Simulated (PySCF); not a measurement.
Gas-phase reaction: SiH2ClNH2 + SiCl2F2 → SiCl3NH2 + F + SiH2F

Method: PySCF energies plus ideal-gas RRHO corrections (1 bar). † marks an energy on the PBE0/def2-TZVP geometry and frequencies; other levels use their own. 6-31G* has spherical d functions here. Open shells (unrestricted): F (multiplicity 2), SiH2F (multiplicity 2); the rest are closed-shell singlets. Spin-orbit splitting is ignored; it lowers the true energy and changes the entropy of F. B3LYP is the form with VWN-RPA correlation. SiH2ClNH2, SiCl3NH2, SiH2F: computed as isolated molecules; such fragments, hydroxides, amides, oligomers or adducts are transient or little studied in the gas.

B3LYP/6-31G* gives ΔH°(298 K) = 654 kJ.

What do r2SCAN/def2-TZVP†, B3LYP/def2-TZVP†, LDA/def2-TZVP† give?

r2SCAN/def2-TZVP†: 653 kJ; B3LYP/def2-TZVP†: 649 kJ; LDA/def2-TZVP†: 747 kJ. For scale, ΔH°(298 K) is 654 kJ at this level, 668 kJ at ωB97M-V/def2-TZVP†, and runs from 505 to 747 kJ over the 20 levels computed († marks an energy on the PBE0/def2-TZVP geometry).
